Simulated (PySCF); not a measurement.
Positional isomers: butadiene amino+boryl. Isolated molecules, 0 K electronic values unless said otherwise. One relaxed conformer stands for each flexible species; it need not be the lowest. Strings in code marks are SMILES.

The vertical ionisation energy (Delta-SCF) from two functionals at the same geometries (PBE0-D4/def2-TZVP), both in PySCF: PBE-D3(BJ)/def2-TZVP and B3LYP-D3(BJ)/def2-TZVP. B3LYP has the VWN-RPA correlation part, as in Gaussian. Delta-SCF ions had no search for a lower state. 

```tsv
species	B3LYP-D3(BJ)/def2-TZVP (eV)
`BC(=C)C(=C)N`	8.11
`BC(=C)/C=C/N`	7.54
`N/C(=C/C=C)B`	7.61
`C(=C)(N)/C=C/B`	8.34
```

Q: What does PBE-D3(BJ)/def2-TZVP give for each?

A: 
- `BC(=C)C(=C)N`: 8.08
- `BC(=C)/C=C/N`: 7.53
- `N/C(=C/C=C)B`: 7.61
- `C(=C)(N)/C=C/B`: 8.31
Over these rows, drawn at random from the members with no instability flagged (it was tested for open shells, ions and some series alone), PBE minus B3LYP-D3(BJ): mean -0.02 eV, from -0.04 eV to 0.00 eV.
